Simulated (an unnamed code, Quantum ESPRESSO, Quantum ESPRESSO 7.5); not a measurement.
## Band edges of 1T-SbTeCl, 1 layer under strain

Wanted: deformation of the bands of 1T-SbTeCl, 1 layer, driven from Python.

Program: Quantum ESPRESSO 7.5. Level of theory: plane-wave DFT, PBE, GBRV ultrasoft pseudopotentials (geometry by the unnamed code with PAW datasets; geometry under PBE). Results are calculated unless marked as measured.

### Step 1. Starting point

The cell holds 3 atoms: 1 Cl, 1 Sb and 1 Te. Cell: a = 4.120 Å, b = 4.120 Å, c = 17.879 Å, α = 90.0°, β = 90.0°, γ = 120.0°. It derives from SbTeCl. Vacuum lies along c.

This sheet is a model structure: its symmetry is held, and its stability is not tested here.

### Step 2. Geometry from the unnamed code

The geometry comes first, from a plane-wave PAW code, so that the later runs on this slab share one structure.

The input, input.yaml:

```yaml
crystal:
  lattice:
    - [4.12, 0.0, 0.0]
    - [-2.06, 3.5680246636, 0.0]
    - [0.0, 0.0, 17.8789352372]
  atoms:
    - { symbol: Cl, position: [0.6666666667, 0.3333333333, 0.419488068] }
    - { symbol: Sb, position: [0.0, 0.0, 0.4858580164] }
    - { symbol: Te, position: [0.3333333333, 0.6666666667, 0.580511932] }
kpoints:
  mp_grid: { grid: [12, 12, 1] }
hamiltonian:
  xc: pbe
scf:
  occupations: { method: fermi_dirac, width: 0.05 }
  convergence: { dr2_threshold: 1.0e-08 }
efield:
  axis: 3
  dipole_correction: true
  ramp_position: 0.97
  ramp_width: 0.04
relax:
  f_tol: 0.01
  cell: { fix: [c, alpha, beta] }
output:
  write_potential: true
  write_density: true
  volumetric_format: npy
```

The run is started by

```bash
dft run input.yaml --threads 4 --pin off --max-ram 8192MiB --backend cpu --events-out ev --progress --plain --runs-dir out
```

Numbers of over 12 decimals in the logs are rounded to 6 here.

Output:

```text
Warning: relax.cell: scf.convergence.dr2_threshold = 1e-8 eV is looser than the 3e-10 eV advised for a relaxation that steers and ends on the stress (1e-10 eV for each atom of the cell: 3). What an SCF threshold leaves in a stress goes as its square root, and in the free energy as the threshold itself, and one threshold admits the most on a small cell: [figures from the program's tests cut] Set scf.convergence.dr2_threshold to 3e-10 eV or tighter. The threshold is an SCF's pass mark: one that does not reach it within its budget of iterations ends unconverged, or closes short of it on a stop that the run arms, and scf.convergence.dr2_threshold's page says what that costs each kind of run
Engine: dft, aarch64-unknown-linux-gnu
Pseudopotentials: kind: paw
Pseudopotential: Cl, paw, valence charge 7, recommended cutoff 420 eV (normal), Cl.paw
Pseudopotential: Sb, paw, valence charge 15, recommended cutoff 420 eV (normal), Sb.paw
Pseudopotential: Te, paw, valence charge 16, recommended cutoff 420 eV (normal), Te.paw
Functional definition: PBE
  parameter kappa = 0.804
  parameter beta = 0.066725
  exchange = pbe_x(kappa = kappa, mu = beta*pi^2/3)
  correlation = pbe_c(beta = beta)
Crystal: 3 atoms, lattice volume = 262.825 Å³
Basis set: ecut = 420 eV, 5075 PW (Γ), exchange–correlation on 60×60×240 points (8 copies of the dense FFT grid, shifted against one another)
Bands: 23, of which v1, the nominal top of the filled ones, is band 19 counted from 1 (18 counted from 0)
Symmetry: 6 space group operations
Space group: P3m1 (ITA 156), of the structure as read, at distance tolerance 6.4e-5 Å
k-points: 19 of 144 (time reversal used)
Non-local potential: Cl, projectors of the file, l = 0: 2, l = 1: 2, l = 2: 2
Non-local potential: Sb, projectors of the file, l = 0: 2, l = 1: 2, l = 2: 2, l = 3: 2
Non-local potential: Te, projectors of the file, l = 0: 2, l = 1: 2, l = 2: 2, l = 3: 2
PAW form: soft (Blöchl's): semilocal exchange-correlation on the pseudo side does not see the compensation charge
PAW one-centre angular grid: Cl, 110 points (default); XC on 64 Gauss nodes
PAW one-centre angular grid: Sb, 590 points (default); XC on 64 Gauss nodes
PAW one-centre angular grid: Te, 590 points (default); XC on 64 Gauss nodes
Initial density: superposition of atomic densities (neutral atoms: chi_scale 0, normalization atom), corrected by the library's trained network
Initial wavefunctions: pseudopotential atomic-orbital guess
Functional: x = pbe(κ = 0.804, μ = 0.219515), c = pbe(β = 0.066725)
SCF iter   1: F=—  HF=-14544.875229 eV  |F-HF|=—  |Δ(HF+E_count)|=         —  Δρ=1.66e-3  dr2=6.85e-2  ethr=1.77e-3  p=0.061 e·Å  D=4.21e-2 V/Å  ΔV_dip=-0.75 eV  dr2_dipole=2.81e-2  V_vac-E_F(+/−)=4.35/5.10 eV  ⟨swp⟩=9.0  Hψ=2473  notcnv=0
efield: sawtooth ramp at fractional position 0.9700 (set: `efield.ramp_position`, or a place that a band, a saddle search or an elastic batch's reference lends), width 0.0400; the density the first Hamiltonian is built on has a dipole p = 0.061 e·Å; the dipole correction subtracts the counter field D = 4.21e-2 V/Å, which shifts the + side's vacuum level by -0.75 eV against the − side's; the planar-averaged density in the ramp window peaks in size at 1.4e-5 e/Å³
preconditioner: auto → Resta (q_TF=auto, 1.977 Å⁻¹)  ε∞=2.1  [insulator: Δε(μ)=1.522 eV  Ē_g=9.470 eV  σ=0.050 eV  W_gap=1.00  n_scr=40 (ndim 8)  ℏωp=9.7 eV  f_vac=0.649  D(μ)=0.00/eV (n_scr^D=0)  ε∞_Penn≈2.1  vacuum switching on, ρ_ref=6.5e-3 e/Å³]
SCF iter   2: F=—  HF=-14544.888177 eV  |F-HF|=—  |Δ(HF+E_count)|=   1.29e-2  Δρ=2.98e-3  dr2=1.94e-1  ethr=1.80e-4  p=-0.013 e·Å  D=-8.70e-3 V/Å  ΔV_dip=0.16 eV  dr2_dipole=4.52e-2  V_vac-E_F(+/−)=4.92/4.77 eV  ⟨swp⟩=3.8  Hψ=1018  notcnv=0  recentre
SCF iter   3: F=—  HF=-14544.866911 eV  |F-HF|=—  |Δ(HF+E_count)|=   2.13e-2  Δρ=8.78e-4  dr2=8.17e-3  ethr=1.80e-4  p=0.034 e·Å  D=2.31e-2 V/Å  ΔV_dip=-0.41 eV  dr2_dipole=3.53e-3  V_vac-E_F(+/−)=4.59/5.01 eV  ⟨swp⟩=3.4  Hψ=817  notcnv=0
SCF iter   4: F=—  HF=-14544.866155 eV  |F-HF|=—  |Δ(HF+E_count)|=   7.56e-4  Δρ=2.94e-4  dr2=5.26e-4  ethr=2.15e-5  p=0.013 e·Å  D=9.02e-3 V/Å  ΔV_dip=-0.16 eV  dr2_dipole=9.50e-5  V_vac-E_F(+/−)=4.78/4.94 eV  ⟨swp⟩=2.6  Hψ=660  notcnv=0
SCF iter   5: F=—  HF=-14544.866240 eV  |F-HF|=—  |Δ(HF+E_count)|=   8.56e-5  Δρ=1.50e-4  dr2=9.52e-5  ethr=1.39e-6  p=0.009 e·Å  D=6.29e-3 V/Å  ΔV_dip=-0.11 eV  dr2_dipole=9.13e-6  V_vac-E_F(+/−)=4.82/4.94 eV  ⟨swp⟩=2.5  Hψ=634  notcnv=0
SCF iter   6: F=—  HF=-14544.866258 eV  |F-HF|=—  |Δ(HF+E_count)|=   1.78e-5  Δρ=3.62e-5  dr2=5.35e-6  ethr=2.51e-7  p=0.007 e·Å  D=4.76e-3 V/Å  ΔV_dip=-0.09 eV  dr2_dipole=1.83e-7  V_vac-E_F(+/−)=4.85/4.93 eV  ⟨swp⟩=2.0  Hψ=846  notcnv=0
SCF iter   7: F=—  HF=-14544.866276 eV  |F-HF|=—  |Δ(HF+E_count)|=   1.81e-5  Δρ=1.56e-5  dr2=1.06e-6  ethr=1.41e-8  p=0.007 e·Å  D=4.56e-3 V/Å  ΔV_dip=-0.08 eV  dr2_dipole=2.51e-8  V_vac-E_F(+/−)=4.85/4.93 eV  ⟨swp⟩=2.3  Hψ=601  notcnv=0
SCF iter   8: F=—  HF=-14544.866276 eV  |F-HF|=—  |Δ(HF+E_count)|=   2.45e-7  Δρ=3.56e-6  dr2=8.75e-8  ethr=2.79e-9  p=0.007 e·Å  D=4.52e-3 V/Å  ΔV_dip=-0.08 eV  dr2_dipole=3.61e-9  V_vac-E_F(+/−)=4.85/4.93 eV  ⟨swp⟩=2.2  Hψ=627  notcnv=0
SCF iter   9: F=—  HF=-14544.866276 eV  |F-HF|=—  |Δ(HF+E_count)|=   9.18e-9  Δρ=1.53e-6  dr2=1.68e-8  ethr=2.30e-10  p=0.007 e·Å  D=4.53e-3 V/Å  ΔV_dip=-0.08 eV  dr2_dipole=1.30e-9  V_vac-E_F(+/−)=4.85/4.93 eV  ⟨swp⟩=2.6  Hψ=687  notcnv=0
SCF iter  10: F=-14544.866276 eV  HF=-14544.866276 eV  |F-HF|=8.69e-10  |Δ(HF+E_count)|=   2.12e-9  Δρ=3.09e-7  dr2=1.09e-9  ethr=2.63e-11  p=0.007 e·Å  D=4.53e-3 V/Å  ΔV_dip=-0.08 eV  dr2_dipole=1.82e-10  V_vac-E_F(+/−)=4.85/4.93 eV  ⟨swp⟩=9.0  Hψ=2677  notcnv=0
SCF 1 converged in 10 iterations: F = -14544.866276 eV  dr2 = 1.09e-9
  greatest PAW one-centre occupation: 0.998 electrons in one spin orbital (limit 2), on the Te atom at site 2 (counted from 0), in its partial waves of l = 2
relax step   1: F+E_penalty+E_count = -14544.86627638 eV  Δ(F+E_penalty+E_count) = +0.000e0 eV  max|allowed force component| = 1.899e0 eV/Å  Δτ_max = 0.0000 Å  P = +2.647 GPa  Ω = 262.825 Å³  fix = [c, alpha, beta]  reactions: c +2.243 GPa  (10 SCF iters, accepted)
Crystal: 3 atoms, lattice volume = 269.025 Å³
Basis set: ecut = 420 eV, 5177 PW (Γ), exchange–correlation on 60×60×240 points (8 copies of the dense FFT grid, shifted against one another)
Initial density: handed on by an earlier stage of this run
Initial wavefunctions: those handed on with the density
[...]
relax step   4: F+E_penalty+E_count = -14545.32535278 eV  Δ(F+E_penalty+E_count) = -1.878e-3 eV  max|allowed force component| = 3.326e-2 eV/Å  Δτ_max = 0.0080 Å  P = +0.047 GPa  Ω = 272.461 Å³  energy of the carried Pulay correction = -4.743e-4 eV  fix = [c, alpha, beta]  reactions: c +0.026 GPa  (7 SCF iters, accepted)
[...]
relax step   5: F+E_penalty+E_count = -14545.32551565 eV  Δ(F+E_penalty+E_count) = -1.629e-4 eV  max|allowed force component| = 1.188e-2 eV/Å  Δτ_max = 0.0024 Å  P = +0.007 GPa  Ω = 273.323 Å³  energy of the carried Pulay correction = -5.158e-4 eV  fix = [c, alpha, beta]  reactions: c +0.001 GPa  (5 SCF iters, accepted)
[...]
relax step   6: F+E_penalty+E_count = -14545.32552132 eV  Δ(F+E_penalty+E_count) = -5.676e-6 eV  max|allowed force component| = 2.293e-4 eV/Å  Δτ_max = 0.0017 Å  P = +0.001 GPa  Ω = 273.544 Å³  energy of the carried Pulay correction = -5.265e-4 eV  fix = [c, alpha, beta]  reactions: c +0.001 GPa  (5 SCF iters, accepted)
Initial wavefunctions: pseudopotential atomic-orbital guess (no wavefunctions were taken with the density)
iter 1 solved again at ethr=2.00e-6 eV; its pass at ethr=3.10e-3 eV (dr2=7.61e-4 eV) is discarded
SCF iter   1: F=—  HF=-14545.324007 eV  |F-HF|=—  |Δ(HF+E_count)|=         —  Δρ=1.01e-4  dr2=7.67e-7  ethr=2.00e-6  p=0.102 e·Å  D=6.74e-2 V/Å  ΔV_dip=-1.20 eV  dr2_dipole=4.60e-9  V_vac-E_F(+/−)=4.72/5.92 eV  ⟨swp⟩=3.3  Hψ=3603  notcnv=0
efield: sawtooth ramp at fractional position 0.9700 (set: `efield.ramp_position`, or a place that a band, a saddle search or an elastic batch's reference lends), width 0.0400; the density the first Hamiltonian is built on has a dipole p = 0.102 e·Å; the dipole correction subtracts the counter field D = 6.74e-2 V/Å, which shifts the + side's vacuum level by -1.20 eV against the − side's; the planar-averaged density in the ramp window peaks in size at 1.7e-6 e/Å³
eigensolver tolerance schedule: the retry pair's looser diagonalisation over-reported the residual by 990.89 of it (diagonalisation noise at 1.78 of the residual, at the tolerance the schedule requests for it); recorded, not acted on — ethr = c·dr2/N_el stays at c = 1.0e-1
preconditioner: auto → Resta (q_TF=auto, 1.963 Å⁻¹)  ε∞=2.2  [insulator: Δε(μ)=1.575 eV  Ē_g=8.680 eV  σ=0.050 eV  W_gap=1.00  n_scr=40 (ndim 8)  ℏωp=9.5 eV  f_vac=0.632  D(μ)=0.00/eV (n_scr^D=0)  ε∞_Penn≈2.2  vacuum switching on, ρ_ref=5.5e-3 e/Å³]
SCF iter   2: F=—  HF=-14545.325298 eV  |F-HF|=—  |Δ(HF+E_count)|=   1.29e-3  Δρ=5.05e-5  dr2=1.84e-7  ethr=2.02e-9  p=0.102 e·Å  D=6.74e-2 V/Å  ΔV_dip=-1.20 eV  dr2_dipole=1.85e-10  V_vac-E_F(+/−)=4.72/5.92 eV  ⟨swp⟩=3.3  Hψ=968  notcnv=0
SCF iter   3: F=—  HF=-14545.325942 eV  |F-HF|=—  |Δ(HF+E_count)|=   6.44e-4  Δρ=8.56e-6  dr2=1.06e-7  ethr=4.83e-10  p=0.102 e·Å  D=6.74e-2 V/Å  ΔV_dip=-1.20 eV  dr2_dipole=3.25e-8  V_vac-E_F(+/−)=4.72/5.92 eV  ⟨swp⟩=3.0  Hψ=693  notcnv=0
SCF iter   4: F=—  HF=-14545.325968 eV  |F-HF|=—  |Δ(HF+E_count)|=   2.56e-5  Δρ=4.13e-6  dr2=1.38e-7  ethr=2.80e-10  p=0.102 e·Å  D=6.74e-2 V/Å  ΔV_dip=-1.21 eV  dr2_dipole=3.90e-8  V_vac-E_F(+/−)=4.71/5.92 eV  ⟨swp⟩=2.1  Hψ=530  notcnv=0
SCF iter   5: F=—  HF=-14545.325975 eV  |F-HF|=—  |Δ(HF+E_count)|=   6.73e-6  Δρ=1.65e-6  dr2=2.08e-8  ethr=2.80e-10  p=0.102 e·Å  D=6.74e-2 V/Å  ΔV_dip=-1.21 eV  dr2_dipole=5.84e-9  V_vac-E_F(+/−)=4.71/5.92 eV  ⟨swp⟩=1.6  Hψ=470  notcnv=0
SCF iter   6: F=-14545.325977 eV  HF=-14545.325977 eV  |F-HF|=2.44e-7  |Δ(HF+E_count)|=   2.08e-6  Δρ=3.72e-7  dr2=6.16e-10  ethr=2.63e-11  p=0.102 e·Å  D=6.74e-2 V/Å  ΔV_dip=-1.20 eV  dr2_dipole=1.39e-10  V_vac-E_F(+/−)=4.72/5.92 eV  ⟨swp⟩=13.5  Hψ=3221  notcnv=0
SCF 7 converged in 6 iterations: F = -14545.325977 eV  dr2 = 6.16e-10
relax step   7: F+E_penalty+E_count = -14545.32597692 eV  Δ(F+E_penalty+E_count) = -4.556e-4 eV  max|allowed force component| = 3.052e-4 eV/Å  Δτ_max = 0.0000 Å  P = -0.000 GPa  Ω = 273.544 Å³  fix = [c, alpha, beta]  reactions: c -0.000 GPa  stress off target by 1.57e-4 GPa on what of the cell is left free  SCF on the basis re-selected at this cell (its energy is not comparable with the rows above)  (6 SCF iters)
basis re-selected at this cell: Δ(F+E_penalty+E_count) = -4.556e-4 eV, ΔP = -0.002 GPa vs the last step (what re-selecting the basis moved, of the pressure what is left beyond the Pulay correction that the steps carried, after the strain that the cell walked since its last selection, with what the two solves' SCF thresholds leave and, on support functions, any second-order correction that the steps lacked; it is no m [...]
WARN: The output density's exchange-correlation potential varies sharply where the density is thin. Do not read a vacuum level from v_tot or v_xc, or from such a field of the output density. On a cell that repeats whose density bears no net charge and no dipole along the vacuum's axis use v_es (v_loc + v_h of the components); under efield.dipole_correction with no amplitude use v_es + v_field, which holds any externa [...]
SCF converged after 6 iterations
Free energy (F): -14545.325977 eV
Harris-Foulkes:  -14545.325977 eV  (|F-HF|=2.44e-7)
Internal energy: -14545.325977 eV  (E = F + TS)
E sigma→0 (E₀):  -14545.325977 eV
Entropy (-TS):   -0.000000 eV (-0.000 meV/atom)
Fermi energy:    -1.177228 eV
Dipole field:    D = 0.067381 V/Å  (p = 0.101860 e·Å, saw-weighted, corrected)
Work function:   Φ+ = 4.7152 eV   Φ− = 5.9199 eV
Levels:          The Fermi level and band energies are counted from a zero that moves with the ramp; work functions are not
--- Per-component energies (eV) ---
  E_band       = -810.609163
  E_kinetic    = 545.446379
  E_local      = -17184.886080  (includes V_loc(G=0)·N_el)
  E_nonlocal   = 78.815557
  E_hartree    = 8469.336998
  E_xc         = -368.700514
  E_vxc        = -320.590917  (∫ρ·V_xc dr)
  E_paw        = -9894.442809  (= ΣΔE_a)
  E_vpaw       = -866.839450  (= ΣTr[D̂ρ^β])
  E_aug_tail   = -0.000103  (compensation charges beyond the density's cutoff)
  E_efield     = 0.003432  (sawtooth field / dipole correction)
  E_vefield    = -1.228870  (∫n·V_field dr)
  E_ewald      = 3809.101165
  E_smearing   = -0.000000  (= −TS)
  E_closure    = -0.000000  (closes the sum)
  Σ components = -14545.325977   (vs F -14545.325977, Δ=0.00e0)
--- Forces (eV/Å), atoms counted from 1 ---
  atom   1  Cl     0.00000000    -0.00000000     0.00030692
  atom   2  Sb     0.00000000     0.00000000    -0.00026855
  atom   3  Te     0.00000000     0.00000000    -0.00003323
  max |Σ_I F_I| component: 5.13e-6 eV/Å
--- Stress (GPa, compression-positive) ---
       -0.000157       0.000000       0.000000
        0.000000      -0.000157       0.000000
        0.000000       0.000000      -0.000375
  P = ⅓ Tr σ = -0.0002 GPa (-0.002 kbar)
--- Band table (eV; the first three rows and the last of 19) ---
  k-point 0: bands = [... 15 lower, -3.8843, -2.4248, -2.4074, -2.4074, -0.4707, 0.4674, 0.4674, 3.0933]
  k-point 1: bands = [... 15 lower, -3.8918, -2.9047, -2.4707, -2.1964, -0.0983, 0.4594, 0.5814, 3.1768]
  k-point 2: bands = [... 15 lower, -4.0805, -3.3498, -2.6196, -2.0646, 0.0232, 0.8496, 0.9921, 3.3879]
  k-point 18: bands = [... 15 lower, -5.3611, -3.6420, -3.1735, -2.3001, 0.8572, 1.8038, 1.8868, 5.1790]
--- Relaxed structure (6 steps of the walk, 6 accepted, 1 SCFs on fresh bases) ---
  F+E_penalty+E_count = -14545.32597692 eV   max|allowed force component| = 3.052e-4 eV/Å   (the final SCF, on the basis selected at the relaxed cell)
  cell:  # Å, volume = 273.5445 Å³
    - [4.203178, 0, 0]
    - [-2.101589, 3.640059, 0]
    - [0, 0, 17.8789352372]
  atoms:
    - { symbol: Cl, position: [0.666667, 0.333333, 0.403961] }
    - { symbol: Sb, position: [4.153869548886205e-18, 0, 0.492324] }
    - { symbol: Te, position: [0.333333, 0.666667, 0.589573] }
```

Elapsed: 19 s, on 4 threads of Arm Neoverse V1, shared host; peak memory 0.61 GiB; 74 s of CPU time.

Step by step:

| step | energy less that of the first step (eV) | largest force component (eV/Å) | pressure (GPa) | volume (Å³) |
| --- | --- | --- | --- | --- |
| 1 | 0.0000 | 1.8987 | 2.65 | 262.83 |
| 2 | -0.4163 | 0.5260 | 0.79 | 269.03 |
| 3 | -0.4572 | 0.0818 | 0.14 | 269.97 |
| 4 | -0.4591 | 0.0333 | 0.05 | 272.46 |
| 5 | -0.4592 | 0.0119 | 0.01 | 273.32 |
| 6 | -0.4592 | 0.0002 | 0.00 | 273.54 |
| 7* | -0.4597 | 0.0003 | 0.00 | 273.54 |

Relaxation steps marked * repeat the geometry before them on a plane-wave basis chosen anew for their cell, so energy and pressure can jump there.

| cell as run | before | after | change |
| --- | --- | --- | --- |
| a (Å) | 4.120 | 4.203 | +2.0 % |
| b (Å) | 4.120 | 4.203 | +2.0 % |

The atoms that moved most (Å, along periodic axes as changes of fractional coordinates times the final cell, across vacuum about the mean position):

| atom | dx | dy | dz | length |
| --- | --- | --- | --- | --- |
| Cl1 | 0.000 | 0.000 | -0.278 | 0.278 |
| Te3 | 0.000 | 0.000 | 0.162 | 0.162 |
| Sb2 | 0.000 | 0.000 | 0.116 | 0.116 |

Final coordinates:

```xyz
3
Lattice="4.2032 0.0000 0.0000 -2.1016 3.6401 0.0000 0.0000 0.0000 17.8789" Properties=species:S:1:pos:R:3
Cl    2.1016    1.2134    7.2224
Sb    0.0000    0.0000    8.8022
Te    0.0000    2.4267   10.5409
```

Numbers from this step:

| Quantity | Value |
| --- | --- |
| free energy | -14545.3260 eV |
| Fermi energy | -1.177 eV |
| gap by band count | 1.575 eV |
| symmetry operations | 6 |
| dipole along the normal | 0.1019 e·Å |
| vacuum level at the upper face over a Fermi level inside the gap | 4.715 eV |
| vacuum level at the lower face over a Fermi level inside the gap | 5.920 eV |

(Continued in part 2 of 2.)

[Logs are printed without paths, hosts, clocks, repeated set-up lines and the standing remarks that a program may print on its own settings, such as how far it seeks lower states.]

[Hosts, paths, dates, database ids (printed as entryN), source tags and the programs' standing remarks are cut or masked in the printed files.]

[Maps of the electrostatic potential energy from the unnamed code leave out the sawtooth potential of an applied field or a dipole correction, so their vacuum need not be flat; planar profiles and work functions include it.]
